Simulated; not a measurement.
# C on Al(100): change of the work function, part 4 of 4

How does C on the hollow site change the work function of Al(100) as the layer fills?

Plane-wave DFT, PBE, built-in PAW.

So far, work function, upper face (eV): step 2 (the clean slab) 4.29; step 3 (37 atoms, coverage 0.111 ML, cell 3x3) 4.19; step 4 (17 atoms, coverage 0.25 ML, cell 2x2) 4.03.

## (5) The covered slab, k-mesh 6×6×1, coverage 0.5 ML (continued)

The density of states has structure finer than the step of the table below, so its rows give means over 0.5 eV, whole bins alone (the curve runs from -8 to 1.98 eV). Peaks (eV: height): -6.89: 20.2, -6.29: 12.5, -1.08: 12.4, -0.78: 12.5, 0.33: 18.0, 1.29: 17.8, 1.65: 17.6.

Table of density of states by energy, zero at the Fermi level; means over each step:

energy (eV), density of states (states/eV a cell) and a bar from the least value:
```
     -7.5        3.3 
     -7.0        4.2 ####
     -6.5        4.8 ######
     -6.0        4.4 #####
     -5.5        6.4 #############
     -5.0        7.1 ################
     -4.5        5.2 ########
     -4.0        7.0 ################
     -3.5        4.4 #####
     -3.0        6.5 #############
     -2.5        7.5 ##################
     -2.0        7.4 ##################
     -1.5        5.4 #########
     -1.0        6.9 ###############
     -0.5        6.6 ##############
      0.0        8.1 ####################
      0.5       10.3 ##############################
      1.0        3.9 ###
      1.5        9.9 ############################
```

The relaxation took 5 steps and lowered the energy by 0.45 eV; the largest force on the free atoms ends at 0.0021 eV/Å.

The covered face has 3.68 eV, -0.61 eV against the clean one; the bare back face has moved by -0.23 eV, a measure of how thin the slab is.

## (6) Adsorbate added, k-mesh 12×12×1, coverage 1 ML

System of this step: Al4C (C/Al(100)). The cell holds 5 atoms: 4 Al and 1 C. Its edges and angles: a = 2.864 Å, b = 2.864 Å, c = 24.686 Å, α = 90.0°, β = 90.0°, γ = 90.0°. Vacuum lies along c.

Another coverage, to see how the dipoles act on each other as their distance changes.

input.yaml

```yaml
crystal:
  lattice:
    - [2.8637824638, 0.0, 0.0]
    - [0.0, 2.8637824638, 0.0]
    - [0.0, 0.0, 24.685890355]
  atoms:
    - { symbol: Al, position: [0.5, 0.5, 0.364580733] }
    - { symbol: Al, position: [0.0, 0.0, 0.4466113979] }
    - { symbol: Al, position: [0.5, 0.5, 0.5280073855] }
    - { symbol: Al, position: [0.0, 0.0, 0.6111138848] }
    - { symbol: C, position: [0.5, 0.5, 0.635419267] }
kpoints:
  mp_grid: { grid: [12, 12, 1] }
hamiltonian:
  xc: pbe
scf:
  occupations: { method: fermi_dirac, width: 0.1 }
  convergence: { dr2_threshold: 1.0e-08 }
efield:
  axis: 3
  dipole_correction: true
  ramp_position: 0.97
  ramp_width: 0.06
relax:
  f_tol: 0.02
  max_steps: 60
  constraints: [{ sites: [0, 1] }]
output:
  write_potential: true
  write_density: true
  volumetric_format: npy
```

Run with:

```bash
$ dft run input.yaml --threads 2 --pin off --max-ram 4096MiB --backend cpu --events-out ev --progress --plain --runs-dir out
```

Numbers of over 12 decimals in the logs are rounded to 6 here.

The log of the run:

```text
[...]
Crystal: 5 atoms, lattice volume = 202.455 Å³
Basis set: ecut = 420 eV, 3959 PW (Γ), exchange–correlation on 40×40×360 points (8 copies of the dense FFT grid, shifted against one another)
Bands: 13, of which v1, the nominal top of the filled ones, is band 8 counted from 1 (7 counted from 0)
Symmetry: 8 space group operations
[...]
--- Relaxed structure (7 steps of the walk, 7 accepted, 0 SCFs on fresh bases) ---
  F+E_penalty+E_count = -2399.11513513 eV   max|allowed force component| = 4.842e-3 eV/Å
  atoms:
    - { symbol: Al, position: [0.5, 0.5, 0.364580733] }
    - { symbol: Al, position: [0.0, 0.0, 0.446611] }
    - { symbol: Al, position: [0.5, 0.5, 0.522129] }
    - { symbol: Al, position: [0, 0.0, 0.608356] }
    - { symbol: C, position: [0.5, 0.5, 0.603783] }
[key lines of the parts left out:]
SCF converged after 7 iterations
Free energy (F): -2399.115135 eV
Fermi energy:    0.512273 eV
Dipole field:    D = 0.039498 V/Å  (p = 0.044192 e·Å, saw-weighted, corrected)
Work function:   Φ+ = 3.1874 eV   Φ− = 4.1625 eV
```

Elapsed: 19 s, on 2 threads of Arm Neoverse V2, shared host; peak memory 0.4 GiB.

The steps of the relaxation:

```
step  energy less that of the first step (eV)  largest force component (eV/Å)
   1                                   0.0000                          2.2814
   2                                  -0.4740                          2.1631
   3                                  -0.9713                          1.4617
   4                                  -1.1233                          0.7056
   5                                  -1.1899                          0.1787
   6                                  -1.1932                          0.1145
   7                                  -1.1956                          0.0048
```

The run keeps the 8 symmetry operations that it works with, so distortions that break them were not tested.

The atoms that moved most (Å):

| atom | dx | dy | dz | length |
| --- | --- | --- | --- | --- |
| C5 | 0.000 | 0.000 | -0.781 | 0.781 |
| Al3 | 0.000 | 0.000 | -0.145 | 0.145 |
| Al4 | 0.000 | 0.000 | -0.068 | 0.068 |

The relaxed structure:

```cif
data_structure
_symmetry_space_group_name_H-M 'P 1'
_symmetry_Int_Tables_number 1
_cell_length_a 2.8638
_cell_length_b 2.8638
_cell_length_c 24.6859
_cell_angle_alpha 90.000
_cell_angle_beta 90.000
_cell_angle_gamma 90.000
_cell_volume 202.46
loop_
_atom_site_label
_atom_site_type_symbol
_atom_site_fract_x
_atom_site_fract_y
_atom_site_fract_z
_atom_site_occupancy
Al1 Al 0.50000 0.50000 0.36458 1
Al2 Al 0.00000 0.00000 0.44661 1
Al3 Al 0.50000 0.50000 0.52213 1
Al4 Al 0.00000 0.00000 0.60836 1
C5 C 0.50000 0.50000 0.60378 1
```

The relaxation took 7 steps and lowered the energy by 1.2 eV; the largest force on the free atoms ends at 0.0048 eV/Å.

The covered face has 3.19 eV, -1.11 eV against the clean one; the bare back face has moved by -0.14 eV, a measure of how thin the slab is. The added atoms end 0.1 Å under the highest substrate atom on average, so this is no overlayer any more.

## (7) Work function against coverage

This step: plane-wave DFT, PBE, built-in PAW; work function against coverage.

The runs are now put side by side.

This step gave:

| Item | Value |
| --- | --- |
| work function of the clean face | 4.293 eV |
| largest change of the work function | -1.105 eV |

The work function of the covered face by coverage:

```csv
coverage (adsorbates/nm²),work function of the covered face (eV)
0.00,4.29
1.35,4.19
3.05,4.03
6.10,3.68
12.19,3.19
```

The dipole per adsorbate comes from the change of the cell's dipole. Coverage, by row:

| coverage (1/nm²) | coverage (ML) | work function (eV) | change (eV) | dipole per adsorbate, positive end outwards (debye) | mean height of the added atoms over the highest substrate atom (Å) |
| --- | --- | --- | --- | --- | --- |
| 1.355 | 0.1111 | 4.195 | -0.09817 | 0.213 | 7.87e-4 |
| 3.048 | 0.25 | 4.029 | -0.2639 | 0.195 | -0.007857 |
| 6.097 | 0.5 | 3.68 | -0.6127 | 0.166 | 0.3236 |
| 12.19 | 1 | 3.187 | -1.105 | 0.21 | -0.1129 |

## (8) Results

```json
{
  "work function of the clean face": "4.29 eV",
  "work function at 0.11 ML": "4.19 eV",
  "work function at 0.25 ML": "4.03 eV",
  "work function at 0.5 ML": "3.68 eV",
  "work function at 1 ML": "3.19 eV",
  "dipole per adsorbate at 0.11 ML, positive end outwards": "0.21 D"
}
```

In words: At the lowest coverage C changes the work function of Al(100) by under 0.15 eV, within the error of so thin a slab; the largest change, -1.11 eV, comes at higher coverage. At some coverage the adsorbate ends level with or under the highest substrate atom. The slab has 4 layers, at the tabulated experimental lattice constant, one starting site was run, and quantum-size effects of a slab this thin can reach one or two tenths of an eV.

[Logs are printed without paths, hosts, clocks, repeated set-up lines and the standing remarks that a program may print on its own settings, such as how far it seeks lower states.]

[Hosts, paths, dates, database ids (printed as entryN), source tags and the programs' standing remarks are cut or masked in the printed files.]

[Maps of the electrostatic potential energy from the program leave out the sawtooth potential of an applied field or a dipole correction, so their vacuum need not be flat; planar profiles and work functions include it.]

[The density of states shown here was stored with 400 of the rows of the run's finer table, so its peaks can read low, often by over a quarter, or be missed, and its means over a window can be off by a tenth or more.]
